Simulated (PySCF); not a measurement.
Gas-phase reaction: 2 C2H2 (acetylene) + 6 H = C4H10 (isobutane)

Method: PySCF energies (xtb for GFN2) plus ideal-gas RRHO corrections (1 bar). 'Table' is the NASA 1993 thermochemical table (part measured, part estimated). † marks an energy on the PBE0/def2-TZVP geometry and frequencies; other levels use their own. MP2 and CCSD(T) freeze the core. 6-31G* has spherical d functions here. Open shells (unrestricted): H (multiplicity 2); the rest are closed-shell singlets. GFN2 has no spin-polarisation term. B3LYP is the form with VWN-RPA correlation. MP2 isn't extrapolated to the basis-set limit. CCSD(T) isn't extrapolated to the basis-set limit.

```json
[
 {"level": "table", "ΔH°(298 K), kJ": "-1899.4"},
 {"level": "B3LYP/6-31G*", "ΔH°(298 K), kJ": "[?]"},
 {"level": "CCSD(T)/def2-SVP†", "ΔH°(298 K), kJ": "-1863.2"},
 {"level": "GFN2-xTB", "ΔH°(298 K), kJ": "-2181.1"},
 {"level": "HF/6-31G*", "ΔH°(298 K), kJ": "[?]"},
 {"level": "M06-2X/def2-TZVP†", "ΔH°(298 K), kJ": "-1888.8"},
 {"level": "MP2/def2-TZVPP†", "ΔH°(298 K), kJ": "[?]"}
]
```

**Question.** What belongs in the gaps?

**Answer.** 
- B3LYP/6-31G*, ΔH°(298 K), kJ: -1951.1
- HF/6-31G*, ΔH°(298 K), kJ: -1594.6
- MP2/def2-TZVPP†, ΔH°(298 K), kJ: -1830.5
